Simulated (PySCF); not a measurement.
Gas-phase reaction: 2 H₃SiNH₂ = N₂H₂ + 2 SiH + 3 H₂

Energies from PySCF, thermal terms from the rigid-rotor harmonic-oscillator model, ideal gas at 1 bar. † marks an energy on the PBE0/def2-TZVP geometry and frequencies. CCSD(T) freezes the core. Open shells (unrestricted): SiH (multiplicity 2); the rest are closed-shell singlets. Spin-orbit splitting is ignored; it lowers the true energy and changes the entropy of SiH. B3LYP is the form with VWN-RPA correlation. H₃SiNH₂: computed as isolated molecules; such fragments, hydroxides, amides, oligomers or adducts are transient or little studied in the gas. CCSD(T) isn't extrapolated to the basis-set limit.

PBE0/def2-SVP† gives ΔH°(298 K) = 1040 kJ.

Question: What do B3LYP/def2-TZVP†, CCSD(T)/def2-SVP†, M06-2X/def2-TZVP† give?

Answer: B3LYP/def2-TZVP†: 995 kJ; CCSD(T)/def2-SVP†: 955 kJ; M06-2X/def2-TZVP†: 1042 kJ. For scale, ΔH°(298 K) is 1040 kJ at this level, 1045 kJ at ωB97M-V/def2-TZVP†, and runs from 914 to 1221 kJ over the 20 levels computed.
